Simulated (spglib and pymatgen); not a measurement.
Nd₃CuSnS₇: hexagonal, a = 10.1644 Å, b = 10.1644 Å, c = 6.1294 Å, α = 90.00°, β = 90.00°, γ = 120.00°.

Q: Compute d for (2 -2 1) and (0 2 -1) and their interplanar angle.

A: d(2 -2 1) = 3.575 Å, d(0 2 -1) = 3.575 Å, angle between normals 132.1°; both lie in the zone [012].

Q: Compute d for (133) and (322) and their interplanar angle.

A: d(133) = 1.567 Å, d(322) = 1.686 Å, angle between normals 23.6°; both lie in the zone [0 1 -1].

Q: Give the spacings of the planes (3 -1 -2) and (101) and the angle between them.

A: d(3 -1 -2) = 2.254 Å, d(101) = 5.030 Å, angle between normals 103.8°; both lie in the zone [-1 -5 1].

The structure is the DFT-relaxed one (GGA, GGA+U or r2SCAN) of Materials Project entry mp-560300. Analysis: spglib and pymatgen, 0.01 Å.
